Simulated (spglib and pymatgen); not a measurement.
Space group Pnma (No. 62); a = 7.0225 Å, b = 14.4334 Å, c = 7.5753 Å, α = β = γ = 90.00°

```tsv
atom	site	symmetry	x	y	z
Li	4c	.m.	0.1617	0.2500	0.5232
Tm	8d	1	0.3292	0.1276	0.1760
Tm	8d	1	0.0155	0.5977	0.1868
Ge	4c	.m.	0.0180	0.2500	0.0879
Ge	4c	.m.	0.2163	0.7500	0.3632
Ge	8d	1	0.1683	0.0365	0.4659
```

Primitive lattice vectors (Å):
```
 7.0225   0.0000   0.0000
 0.0000  14.4334   0.0000
 0.0000   0.0000   7.5753
```

Compute the reciprocal basis b1, b2, b3 (a_i·b_j = 2π δ_ij).

rows in 1/Å:
```
0.8947  0.0000  0.0000
0.0000  0.4353  0.0000
0.0000  0.0000  0.8294
```

Zone volume 0.3231 Å⁻³.

Reduce the Γ-centred 3×2×3 Monkhorst–Pack mesh by symmetry and time reversal: how many points are left?

8 of 18.

The structure is the DFT-relaxed one (GGA, GGA+U or r2SCAN) of Materials Project entry mp-1211496. Analysis: spglib and pymatgen, 0.01 Å.
